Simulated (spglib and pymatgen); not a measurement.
Film: LuRu3C, Pm-3m (No. 221), a = b = c = 4.1025 Å, α = β = γ = 90.00°.

Substrate: ZnO, P6₃mc (No. 186), a = b = 3.2373 Å, c = 5.2221 Å, α = β = 90.00°, γ = 120.00°; face (001).

**Question.** How well do low-index faces of LuRu3C match ZnO (001)? Give a small common cell within about 3 % in length and 1 % in angle.

**Answer.** One answer among several that fit: lattice matching after Zur and McGill, cells up to 250 Å², about 3 % in length and 1 % in angle, strain as put on the film; geometry alone, chemistry at the interface ignored.

```json
[
 {"film face": "(001)", "film meshes": "none", "substrate meshes": "–", "area (Å²)": "–", "side 1 (Å)": "–", "side 2 (Å)": "–", "angle (°)": "–", "strain 1 (%)": "–", "strain 2 (%)": "–"},
 {"film face": "(110)", "film meshes": "10", "substrate meshes": "26", "area (Å²)": "236.0", "side 1 (Å)": "11.67", "side 2 (Å)": "20.22", "angle (°)": "90.0", "strain 1 (%)": "+0.6", "strain 2 (%)": "-1.4"},
 {"film face": "(111)", "film meshes": "4", "substrate meshes": "13", "area (Å²)": "118.0", "side 1 (Å)": "11.67", "side 2 (Å)": "11.67", "angle (°)": "60.0", "strain 1 (%)": "+0.6", "strain 2 (%)": "+0.6"},
 {"film face": "(211)", "film meshes": "none", "substrate meshes": "–", "area (Å²)": "–", "side 1 (Å)": "–", "side 2 (Å)": "–", "angle (°)": "–", "strain 1 (%)": "–", "strain 2 (%)": "–"}
]
```

ZnO: The structure is the DFT-relaxed one (GGA, GGA+U or r2SCAN) of Materials Project entry mp-2133.

Coordinates from mp-1207093 of the Materials Project (computed, not measured). (spglib and pymatgen; tolerance 0.01 Å.)
